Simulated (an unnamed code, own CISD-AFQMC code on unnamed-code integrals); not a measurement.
C2H6N, SMILES `C[N+]C` (triplet; the order of the spin states depends on the level) (charge 1, multiplicity 3). This triplet lies 0.17 eV below the relaxed singlet at the level frozen-core CCSD(T)/cc-pVTZ // B3LYP-D3(BJ)/def2-TZVP (unnamed code); other levels give the other order.

Cartesian coordinates (Å):
SMILES: C[N+]C
```xyz
9

C      1.3169     0.2432     0.0687
N      0.0296    -0.1525     0.4084
C     -1.3136    -0.2604     0.0718
H      1.3236     1.3223    -0.1533
H      1.6584    -0.3271    -0.8096
H      1.9956     0.0467     0.9083
H     -1.4154    -0.8552    -0.8499
H     -1.7385     0.7450    -0.0763
H     -1.8567    -0.7619     0.8827
```
Charge +1, spin multiplicity 3.

Frozen-core energies in cc-pVDZ from the unnamed code at a geometry from B3LYP-D3(BJ)/def2-TZVP; the HF reference has <S^2> = 2.03 and the T1 diagnostic is 0.019.

```
level    energy (Ha)
-------  -----------
HF        -133.36144
MP2       -133.74600
CCSD      -133.79778
CCSD(T)   -133.80953
```

### Question
Estimate the energies of CCSDT, phaseless AFQMC, CISD trial (own CISD-AFQMC code on the unnamed code integrals; ±0.33 mHa) and CCSDT(Q), and give each level's difference from CCSDT(Q).

### Answer

| level | energy (Ha) | difference from CCSDT(Q) (mHa) |
|---|---|---|
| MP2 | -133.74600 | 65.33 |
| CCSD | -133.79778 | 13.55 |
| CCSD(T) | -133.80953 | 1.80 |
| CCSDT | -133.81074 | 0.59 |
| phaseless AFQMC, CISD trial (own CISD-AFQMC code on the unnamed code integrals; ±0.33 mHa) | -133.81160 | -0.27 |
| CCSDT(Q) | -133.81133 | 0.00 |
